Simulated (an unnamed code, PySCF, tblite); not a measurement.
Potential energy curve for SeH, doublet.

Methods: GFN2-xTB, 300 K electronic temperature (tblite); FCI = full CI/def2-SVP, cores with 3d frozen (unnamed code); UHF/def2-SVP (unnamed code); UMP2 = MP2 on UHF/def2-SVP, cores with 3d frozen in the unnamed code; UCCSD = unnamed code with CCSD on UHF/def2-SVP, cores with 3d frozen; UCCSD(T) = CCSD(T) on UHF/def2-SVP, cores with 3d frozen (unnamed code); CASSCF(7,5)/def2-SVP (unnamed code); MRCISD+Q = FIC MRCISD+Q on CASSCF(7,5)/def2-SVP, cores with 3d frozen (unnamed code); NEVPT2 = SC NEVPT2 on CASSCF(7,5)/def2-SVP, cores with 3d frozen run with the unnamed code; NEVPT4(SD) = FIC NEVPT4(SD) on CASSCF(7,5)/def2-SVP, cores with 3d frozen (unnamed code); UCCSDT = CCSDT on UHF/def2-SVP, cores with 3d frozen run with the unnamed code; UCCSDT(Q) = CCSDT(Q) on UHF/def2-SVP, cores with 3d frozen (unnamed code); UKS-PBE = unrestricted PBE/def2-SVP (unnamed code); UKS-CAM-B3LYP = unnamed code with unrestricted CAM-B3LYP/def2-SVP; UKS-B3LYP/6-31G* = unrestricted B3LYP/6-31G*, spherical d (PySCF 2.14.0); UMP2/6-31G* = unrestricted MP2 (frozen core)/6-31G*, spherical d (PySCF); UMP2/3-21G = unrestricted MP2 (frozen core)/3-21G (PySCF).

Minimum and curvature come from a quartic fit to the scan points round the minimum, the wavenumber from the most abundant isotopes. The energy at the longest distance isn't given for restricted levels, nor where a curve turns over.

```json
[
 {"method": "GFN2-xTB", "R at the minimum / Å": "1.445", "force constant / mdyn Å⁻¹": "2.54", "E(5.26 Å) − E(min) / mEh": "134.1", "harmonic wavenumber / cm⁻¹": "2080"},
 {"method": "FCI", "R at the minimum / Å": "1.473", "force constant / mdyn Å⁻¹": "3.49", "E(5.26 Å) − E(min) / mEh": "114.2", "harmonic wavenumber / cm⁻¹": "2440"},
 {"method": "UHF", "R at the minimum / Å": "1.458", "force constant / mdyn Å⁻¹": "3.91", "E(5.26 Å) − E(min) / mEh": "82.6", "harmonic wavenumber / cm⁻¹": "2580"},
 {"method": "UMP2", "R at the minimum / Å": "1.464", "force constant / mdyn Å⁻¹": "3.74", "E(5.26 Å) − E(min) / mEh": "109.2", "harmonic wavenumber / cm⁻¹": "2530"},
 {"method": "UCCSD", "R at the minimum / Å": "1.471", "force constant / mdyn Å⁻¹": "3.55", "E(5.26 Å) − E(min) / mEh": "112.6", "harmonic wavenumber / cm⁻¹": "2460"},
 {"method": "UCCSD(T)", "R at the minimum / Å": "1.472", "force constant / mdyn Å⁻¹": "3.51", "E(5.26 Å) − E(min) / mEh": "113.7", "harmonic wavenumber / cm⁻¹": "2450"},
 {"method": "CASSCF(7,5)", "R at the minimum / Å": "1.486", "force constant / mdyn Å⁻¹": "3.22", "E(5.26 Å) − E(min) / mEh": "101.7", "harmonic wavenumber / cm⁻¹": "2340"},
 {"method": "MRCISD+Q", "R at the minimum / Å": "1.473", "force constant / mdyn Å⁻¹": "3.49", "E(5.26 Å) − E(min) / mEh": "113.7", "harmonic wavenumber / cm⁻¹": "2440"},
 {"method": "NEVPT2", "R at the minimum / Å": "1.478", "force constant / mdyn Å⁻¹": "3.39", "E(5.26 Å) − E(min) / mEh": "111.1", "harmonic wavenumber / cm⁻¹": "2400"},
 {"method": "NEVPT4(SD)", "R at the minimum / Å": "1.474", "force constant / mdyn Å⁻¹": "3.48", "E(5.26 Å) − E(min) / mEh": "113.4", "harmonic wavenumber / cm⁻¹": "2430"},
 {"method": "UCCSDT", "R at the minimum / Å": "1.473", "force constant / mdyn Å⁻¹": "3.50", "E(5.26 Å) − E(min) / mEh": "113.8", "harmonic wavenumber / cm⁻¹": "2440"},
 {"method": "UCCSDT(Q)", "R at the minimum / Å": "1.473", "force constant / mdyn Å⁻¹": "3.49", "E(5.26 Å) − E(min) / mEh": "113.9", "harmonic wavenumber / cm⁻¹": "2440"},
 {"method": "UKS-PBE", "R at the minimum / Å": "1.488", "force constant / mdyn Å⁻¹": "3.25", "E(5.26 Å) − E(min) / mEh": "125.0", "harmonic wavenumber / cm⁻¹": "2350"},
 {"method": "UKS-CAM-B3LYP", "R at the minimum / Å": "1.472", "force constant / mdyn Å⁻¹": "3.54", "E(5.26 Å) − E(min) / mEh": "124.9", "harmonic wavenumber / cm⁻¹": "2460"},
 {"method": "UKS-B3LYP/6-31G*", "R at the minimum / Å": "1.486", "force constant / mdyn Å⁻¹": "3.35", "E(5.26 Å) − E(min) / mEh": "123.1", "harmonic wavenumber / cm⁻¹": "2390"},
 {"method": "UMP2/6-31G*", "R at the minimum / Å": "1.476", "force constant / mdyn Å⁻¹": "3.59", "E(5.26 Å) − E(min) / mEh": "98.6", "harmonic wavenumber / cm⁻¹": "2470"},
 {"method": "UMP2/3-21G", "R at the minimum / Å": "1.495", "force constant / mdyn Å⁻¹": "2.85", "E(5.26 Å) − E(min) / mEh": "85.1", "harmonic wavenumber / cm⁻¹": "2200"}
]
```

The scan ran from 1.16 to 5.85 Å; beyond the distances shown full CI changes its symmetry label. The unrestricted determinant behind UHF, UMP2, UCCSD, UCCSD(T), UCCSDT, UCCSDT(Q), UMP2/6-31G*, UMP2/3-21G is spin-contaminated at 2.00 to 5.26 Å (<S²> up to 1.8, against 0.75 for a pure doublet). The unrestricted determinant behind UKS-PBE, UKS-B3LYP/6-31G* is spin-contaminated at 2.44 to 5.26 Å (<S²> up to 1.8, against 0.75 for a pure doublet). The unrestricted determinant behind UKS-CAM-B3LYP is spin-contaminated at 2.20 to 5.26 Å (<S²> up to 1.8, against 0.75 for a pure doublet).
